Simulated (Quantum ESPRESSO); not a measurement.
Field gradients of Rb₂LiSbCl₆ from PBE PAW (JTH datasets; density from pw.x of a modified build of Quantum ESPRESSO, gradients reconstructed from it by a script), 25 Ha, k-mesh 4×4×4 through Γ:

```
CELL_PARAMETERS angstrom
      0.00000     5.18023     5.18023
      5.18023     0.00000     5.18023
      5.18023     5.18023     0.00000
ATOMIC_POSITIONS crystal
  Rb 0.75000 0.75000 0.75000
  Rb 0.25000 0.25000 0.25000
  Li 0.50000 0.50000 0.50000
  Sb 0.00000 0.00000 0.00000
  Cl 0.74553 0.25447 0.25447
  Cl 0.25447 0.74553 0.74553
  Cl 0.25447 0.74553 0.25447
  Cl 0.74553 0.25447 0.74553
  Cl 0.25447 0.25447 0.74553
  Cl 0.74553 0.74553 0.25447
```
Geometry: a computed entry of the Materials Project; it was not checked against measured cells. It is Rb2LiSbCl6 in Fm-3m; whether this form has been observed was not checked. Stability against distortions was not tested.

Vzz is the sum of three terms, each taken along its main axis: the smooth valence density, the ions (nucleus and frozen core) with the augmentation charges of all other spheres, and the all-electron minus smooth density in the atom's own sphere. The split hangs on the datasets.  Cores are frozen. Against all-electron runs on small test molecules, this scheme's |Vzz| missed by −3 to −9 % on Cl.

| site | smooth valence density | ions and other spheres | own sphere | Vzz (a.u.) |
|---|---|---|---|---|
| Cl (atoms 5, 6, 7, 8, 9, 10) | -0.021 | 0.105 | [?] | [?] |

Problem. Fill in the missing entries.

Solution. 
- Cl (atoms 5, 6, 7, 8, 9, 10), own sphere: 1.030
- Cl (atoms 5, 6, 7, 8, 9, 10), Vzz (a.u.): 1.115
